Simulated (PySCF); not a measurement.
Gas-phase reaction: SnBr4 + 2 F → SnF2 + 2 Br2

Energies from PySCF, thermal terms from the rigid-rotor harmonic-oscillator model, ideal gas at 1 bar. † marks an energy on the PBE0/def2-TZVP geometry and frequencies. MP2 freezes the core. Open shells (unrestricted): F (multiplicity 2); the rest are closed-shell singlets. Spin-orbit splitting is ignored; it lowers the true energy and changes the entropy of F. Sn: scalar-relativistic def2 core potential, no spin-orbit coupling. Br: all electrons, no relativistic terms. MP2 isn't extrapolated to the basis-set limit.

MP2/def2-SVP† gives ΔH°(298 K) = -198 kJ.

### Question
What do BLYP/def2-TZVP†, HF/def2-TZVP†, ωB97X-V/def2-TZVP† give?

### Answer
BLYP/def2-TZVP†: -403 kJ; HF/def2-TZVP†: 7 kJ; ωB97X-V/def2-TZVP†: -278 kJ. For scale, ΔH°(298 K) is -198 kJ at this level, -287 kJ at ωB97M-V/def2-TZVP†, and runs from -468 to 7 kJ over the 17 levels computed.
